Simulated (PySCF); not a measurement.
Gas-phase reaction: TiCl₄ + N₂H₂ = TiCl₃NH₂ + N + Cl

Energies from PySCF, thermal terms from the rigid-rotor harmonic-oscillator model, ideal gas at 1 bar. † marks an energy on the PBE0/def2-TZVP geometry and frequencies. CCSD(T) freezes the core. Open shells (unrestricted): N (multiplicity 4), Cl (multiplicity 2); the rest are closed-shell singlets. Spin-orbit splitting is ignored; it lowers the true energy and changes the entropy of Cl. B3LYP is the form with VWN-RPA correlation. TiCl₃NH₂: computed as isolated molecules; such fragments, hydroxides, amides, oligomers or adducts are transient or little studied in the gas. CCSD(T) isn't extrapolated to the basis-set limit. Warning, large T1 diagnostic: TiCl₄, TiCl₃NH₂ (CCSD(T)/def2-SVP†).

M06-2X/def2-TZVP† gives ΔH°(298 K) = 489 kJ.

What do B3LYP/def2-TZVP†, BLYP/def2-TZVP†, CCSD(T)/def2-SVP† give?

B3LYP/def2-TZVP†: 502 kJ; BLYP/def2-TZVP†: 536 kJ; CCSD(T)/def2-SVP†: 440 kJ. For scale, ΔH°(298 K) is 489 kJ at this level, 506 kJ at ωB97M-V/def2-TZVP†, and runs from 164 to 648 kJ over the 17 levels computed.
